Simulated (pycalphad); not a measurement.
CALPHAD calculation (pycalphad, COST 507 light-alloy database (1999)), 1 atm. These are 1990s assessments: newer ones move some temperatures and phases. Amounts are mole fractions of atoms.

Task: Give the equilibrium state of Al-58.56Cu (wt.%) at 625 K.

Result: ALCU_THETA, fraction 0.750, with 54.0 Cu wt.%; ALCU_ETA, fraction 0.250, with 70.2 Cu wt.%.

Task: Give the equilibrium state of Al-58.56Cu (wt.%) at 925 K.

Result: liquid, fraction 0.936, with 57.3 Cu wt.%; ALCU_EPSILON, fraction 0.064, with 73.7 Cu wt.%.

Database names, with the compositions (at.%) that they take in these runs: ALCU_EPSILON: Cu 54 Al 46; ALCU_THETA: Al 67 Cu 33; ALCU_ETA: Cu 50 Al 49.
